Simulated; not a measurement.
## Changed inputs in constrained RPA: Cs2CrF6 (started from the K2PtCl6 type) (Fm-3m)

What does U in Cs2CrF6 (started from the K2PtCl6 type) (Fm-3m) depend on besides the window?

Program: an electronic-structure code. Level of theory: constrained RPA on LDA, plane waves, PAW. Results are calculated unless marked as measured.

Most raw output is cut from this account.

The structure was built from a prototype and need not be the compound's stable phase.

### 1. The starting structure

The structure is cubic, space group Fm-3m (No. 225). Conventional cell: a = 8.600 Å, b = 8.600 Å, c = 8.600 Å, α = 90.00°, β = 90.00°, γ = 90.00°. Nearest to Cs lie 12 F at 3.06 Å. Nearest to Cr lie 6 F at 1.81 Å. Nearest to F lie 1 Cr at 1.81 Å and 4 Cs at 3.06 Å. Farther neighbours and most contacts between anions are not listed.

The structure was relaxed with LDA. The structure type comes from a generator and need not be one that this composition takes. The structure was generated from a model, not taken from a measurement. The runs that relaxed it are not among those shown. The program's search for lower electronic states was switched off, so nothing shows that the state found is the lowest. Spin-orbit coupling is left out unless a step names it. The default PAW set here is soft_2. Its files were made with PBE.

### 2. Base: Cr t2g, bands v1 to c2, 4×4×4 mesh, medium accuracy

Constrained RPA screens the interaction with every transition except those inside the target bands, which a later many-body model would treat itself.

input.yaml

```yaml
crystal:
  lattice:
    - [4.30024855, 0.0, 4.30024855]
    - [4.30024855, 4.30024855, 0.0]
    - [0.0, 4.30024855, 4.30024855]
  atoms:
    - { symbol: Cs, position: [0.25, 0.25, 0.25] }
    - { symbol: Cs, position: [0.75, 0.75, 0.75] }
    - { symbol: Cr, position: [0.0, 0.0, 0.0] }
    - { symbol: F, position: [0.2101381629, 0.2101381629, 0.7898618371] }
    - { symbol: F, position: [0.7898618371, 0.7898618371, 0.2101381629] }
    - { symbol: F, position: [0.2101381629, 0.7898618371, 0.2101381629] }
    - { symbol: F, position: [0.7898618371, 0.2101381629, 0.7898618371] }
    - { symbol: F, position: [0.7898618371, 0.2101381629, 0.2101381629] }
    - { symbol: F, position: [0.2101381629, 0.7898618371, 0.7898618371] }
kpoints:
  mp_grid: { grid: [8, 8, 8] }
hamiltonian:
  xc: lda
scf:
  occupations: { method: gaussian, width: 0.08 }
  n_extra_bands: 19
  max_iter: 150
  lower_state_search: "off"
output:
  crpa:
    kmesh: [4, 4, 4]
    target_bands: [v1, c2]
    projections: [{ species: Cr, l: d, shell: 3, orbitals: [dxz, dyz, dxy] }]
  local_orbitals:
    kmesh: [8, 8, 8]
    orbitals: [{ species: Cr, l: d, shell: 3, orbitals: [dxz, dyz, dxy] }]
    window: { bands: [v1, c2] }
    seedname: lo
```

Started as:

```sh
dft run input.yaml --threads 4 --pin off --max-ram 14745MiB --backend cpu --events-out ev --progress --plain --runs-dir out
```

Wall time 87 s (4 threads of Arm Neoverse V2, shared host); peak memory 1.1 GiB.

Numbers from this step:

- U: 5.878 eV
- U prime (inter-orbital): 4.867 eV
- J: 0.4638 eV
- bare V: 18.12 eV
- bare J: 0.6268 eV
- stated bound on U: 0.02454 eV
- U over bare V: 0.3244
- electrons in the window: 2.000
- head of the constrained inverse dielectric matrix: 0.4168
- least eigenvalue of the projection's overlap: 0.7159
- target functions: 3
- bands in the sums: 78
- r.m.s. miss of the model bands: 4.14e-5 eV
- width of the target bands: 0.1379 eV
- weight of the projected orbitals in the window: 0.7337

On the Cr t2g shell, screening brings the on-site interaction from 18.1 eV down to U = 5.88 eV.

### 3. Changed: 2×2×2 mesh

input.yaml: that of step 2 with these lines changed.

```diff
@@ -26,9 +26,4 @@
   crpa:
-    kmesh: [4, 4, 4]
+    kmesh: [2, 2, 2]
     target_bands: [v1, c2]
     projections: [{ species: Cr, l: d, shell: 3, orbitals: [dxz, dyz, dxy] }]
-  local_orbitals:
-    kmesh: [8, 8, 8]
-    orbitals: [{ species: Cr, l: d, shell: 3, orbitals: [dxz, dyz, dxy] }]
-    window: { bands: [v1, c2] }
-    seedname: lo
```

Wall time 14 s (4 threads); peak memory 0.78 GiB.

Numbers from this step:

```yaml
u: 5.921 eV
u_prime_inter_orbital: 4.910 eV
j: 0.4636 eV
bare_v: 18.16 eV
bare_j: 0.6264 eV
stated_bound_on_u: 0.02613 eV
u_over_bare_v: 0.3260
electrons_in_the_window: 2.000
head_of_the_constrained_inverse_dielectric_matrix: 0.4153
least_eigenvalue_of_the_projection_s_overlap: 0.7159
target_functions: 3
bands_in_the_sums: 78
width_of_the_target_bands: 0.1379 eV
weight_of_the_projected_orbitals_in_the_window: 0.7337
```

On the Cr t2g shell, screening brings the on-site interaction from 18.2 eV down to U = 5.92 eV.

### 4. Changed: smooth pair densities

input.yaml: that of step 3 with these lines changed.

```diff
@@ -26,4 +26,5 @@
   crpa:
-    kmesh: [2, 2, 2]
+    kmesh: [4, 4, 4]
     target_bands: [v1, c2]
     projections: [{ species: Cr, l: d, shell: 3, orbitals: [dxz, dyz, dxy] }]
+    pair_densities: pseudo
```

Wall time 1.8 min (4 threads); peak memory 0.95 GiB; 6.8 min of CPU time.

Numbers from this step:

- U: 5.916 eV
- U prime (inter-orbital): 4.858 eV
- J: 0.4842 eV
- bare V: 18.12 eV
- bare J: 0.6268 eV
- stated bound on U: 0.003042 eV
- U over bare V: 0.3265
- electrons in the window: 2.000
- head of the constrained inverse dielectric matrix: 0.4173
- least eigenvalue of the projection's overlap: 0.7159
- target functions: 3
- bands in the sums: 78
- width of the target bands: 0.1379 eV
- weight of the projected orbitals in the window: 0.7337

On the Cr t2g shell, screening brings the on-site interaction from 18.1 eV down to U = 5.92 eV.

### 5. Changed: sums over states on smooth products

input.yaml: that of step 4 with these lines changed.

```diff
@@ -29,2 +29,5 @@
     projections: [{ species: Cr, l: d, shell: 3, orbitals: [dxz, dyz, dxy] }]
+    accuracy: sum_over_states
     pair_densities: pseudo
+    n_empty_bands: 74
+    ecut_chi: 136
```

Elapsed: 21 s, on 4 threads; peak memory 0.8 GiB.

This variant gives U = 6.25 eV against 5.88 eV. It is a finite sum over empty states with no bound on its error and stays out of the table below.

### 6. Changed: a hybrid parent, which the program doesn't serve

This step: constrained RPA on HSE06, plane waves, PAW.

input.yaml: that of step 5 with these lines changed.

```diff
@@ -18,3 +18,3 @@
 hamiltonian:
-  xc: lda
+  xc: hse06
 scf:
@@ -29,5 +29 @@
     projections: [{ species: Cr, l: d, shell: 3, orbitals: [dxz, dyz, dxy] }]
-    accuracy: sum_over_states
-    pair_densities: pseudo
-    n_empty_bands: 74
-    ecut_chi: 136
```

Wall time 0.01 s (4 threads); peak memory 0.023 GiB.

The run ended with an error.

The program's message: “Error: output.crpa with hamiltonian.xc: <hybrid> — the cRPA pass is not lent the exchange term, and with exact exchange the velocity is complete only between two filled bands or a filled and an empty …”

The fault put into this input: a hybrid parent, which the program doesn't serve.

### 7. Changed: volume +3 %

This step: constrained RPA on LDA, plane waves, PAW.

The cell differs from the one that the last finished run ended in (a 6.081 → 6.142 Å, b 6.081 → 6.142 Å, c 6.081 → 6.142 Å).

input.yaml: that of step 6 with these lines changed.

```diff
@@ -2,5 +2,5 @@
   lattice:
-    - [4.30024855, 0.0, 4.30024855]
-    - [4.30024855, 4.30024855, 0.0]
-    - [0.0, 4.30024855, 4.30024855]
+    - [4.3428280375, 0.0, 4.3428280375]
+    - [4.3428280375, 4.3428280375, 0.0]
+    - [0.0, 4.3428280375, 4.3428280375]
   atoms:
@@ -18,3 +18,3 @@
 hamiltonian:
-  xc: hse06
+  xc: lda
 scf:
@@ -29 +29,6 @@
     projections: [{ species: Cr, l: d, shell: 3, orbitals: [dxz, dyz, dxy] }]
+  local_orbitals:
+    kmesh: [8, 8, 8]
+    orbitals: [{ species: Cr, l: d, shell: 3, orbitals: [dxz, dyz, dxy] }]
+    window: { bands: [v1, c2] }
+    seedname: lo
```

It took 88 s on 4 threads; peak memory 1.1 GiB; 5.6 min of CPU time.

This step gave:

- U: 5.875 eV
- U prime (inter-orbital): 4.863 eV
- J: 0.4634 eV
- bare V: 18.13 eV
- bare J: 0.6281 eV
- stated bound on U: 0.02528 eV
- U over bare V: 0.3240
- electrons in the window: 2.000
- head of the constrained inverse dielectric matrix: 0.4219
- least eigenvalue of the projection's overlap: 0.7186
- target functions: 3
- bands in the sums: 78
- r.m.s. miss of the model bands: 5.33e-5 eV
- width of the target bands: 0.1268 eV
- weight of the projected orbitals in the window: 0.7359

On the Cr t2g shell, screening brings the on-site interaction from 18.1 eV down to U = 5.88 eV.

### 8. Changed: r2SCAN

This step: constrained RPA on r2SCAN, plane waves, PAW.

input.yaml: that of step 7 with these lines changed.

```diff
@@ -2,5 +2,5 @@
   lattice:
-    - [4.3428280375, 0.0, 4.3428280375]
-    - [4.3428280375, 4.3428280375, 0.0]
-    - [0.0, 4.3428280375, 4.3428280375]
+    - [4.30024855, 0.0, 4.30024855]
+    - [4.30024855, 4.30024855, 0.0]
+    - [0.0, 4.30024855, 4.30024855]
   atoms:
@@ -18,3 +18,3 @@
 hamiltonian:
-  xc: lda
+  xc: r2scan
 scf:
@@ -29,6 +29 @@
     projections: [{ species: Cr, l: d, shell: 3, orbitals: [dxz, dyz, dxy] }]
-  local_orbitals:
-    kmesh: [8, 8, 8]
-    orbitals: [{ species: Cr, l: d, shell: 3, orbitals: [dxz, dyz, dxy] }]
-    window: { bands: [v1, c2] }
-    seedname: lo
```

Wall time 3.5 min (4 threads); peak memory 1.4 GiB; 14 min of CPU time.

Numbers from this step:

```yaml
u: 6.367 eV
u_prime_inter_orbital: 5.306 eV
j: 0.4903 eV
bare_v: 18.62 eV
bare_j: 0.6560 eV
stated_bound_on_u: 0.02544 eV
u_over_bare_v: 0.3419
electrons_in_the_window: 2.000
head_of_the_constrained_inverse_dielectric_matrix: 0.4467
least_eigenvalue_of_the_projection_s_overlap: 0.7284
target_functions: 3
bands_in_the_sums: 78
width_of_the_target_bands: 0.1148 eV
weight_of_the_projected_orbitals_in_the_window: 0.7441
```

On the Cr t2g shell, screening brings the on-site interaction from 18.6 eV down to U = 6.37 eV.

### 9. Side by side

Times are wall times on 4 threads of Arm Neoverse V2, shared host, good to a factor of about two.

```
                  run  bare V (eV)  U (eV)  J (eV)  bound on U (eV)  width (eV)     time
        target window        18.12   5.878   0.464           0.0245        0.14     87 s
           2×2×2 mesh        18.16   5.921   0.464           0.0261        0.14     14 s
smooth pair densities        18.12   5.916   0.484           0.0030        0.14  1.8 min
          volume +3 %        18.13   5.875   0.463           0.0253        0.13     88 s
               r2SCAN        18.62   6.367   0.490           0.0254        0.11  3.5 min
```

### 10. Outcome

```yaml
target_window: U 5.88 eV, J 0.46 eV
2x2x2_mesh: U 5.92 eV, J 0.46 eV
smooth_pair_densities: U 5.92 eV, J 0.48 eV
volume_plus_3: U 5.88 eV, J 0.46 eV
r2scan: U 6.37 eV, J 0.49 eV
```

**Reading.** 2×2×2 mesh moves U by +0.04 eV (within the solver's bounds, for the mean over orbitals) at 0.16 times the time. Smooth pair densities moves U by +0.04 eV. Volume +3 % moves U by −0.003 eV (within the solver's bounds, for the mean over orbitals). r2SCAN moves U by +0.49 eV at 2.4 times the time. The printed bound covers the solver alone, not the mesh, and no denser mesh than the base was run. The parent state is non-magnetic and the interaction static (zero frequency); U depends on the window and the orbitals, so it belongs to this model alone.

[Paths, hosts, dates, memory and timing lines, banners, echoed tables and standing remarks are left out of the program output.]

[Logs are printed without paths, hosts, clocks, repeated set-up lines and the standing remarks that a program may print on its own settings, such as how far it seeks lower states.]

[Runs of the session that timed out or met a known fault of the program may be left out.]

[Hosts, paths, dates, database ids (printed as entryN), source tags and the programs' standing remarks are cut or masked in the printed files.]
